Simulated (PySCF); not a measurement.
Ligand exchange on a metal centre used in film growth or etching (Zr OH-H). All species are isolated molecules in the gas phase. One relaxed conformer stands for each flexible species; it need not be the lowest.

The numbers are results of B3LYP-D3(BJ)/def2-TZVP // PBE-D3(BJ)/def2-SVP run with PySCF 2.14.0, not measurements. All candidates: neutral, multiplicity 1. B3LYP has the VWN-RPA correlation part, as in Gaussian. 

| Quantity | Value |
|---|---|
| HOMO–LUMO gap | 7.89 eV |
| HOMO | -8.17 eV |
| LUMO | -0.29 eV |

Q: Identify which member has these values.
A) [Zr(H)4]
B) [Zr(OH)3(H)]
C) [Zr(OH)4]
D) [Zr(OH)(H)3]

A: C, [Zr(OH)4]. The others give [Zr(H)4]: 5.58 eV, -8.34 eV, -2.76 eV; [Zr(OH)3(H)]: 6.97 eV, -7.39 eV, -0.42 eV; [Zr(OH)(H)3]: 5.77 eV, -7.85 eV, -2.08 eV
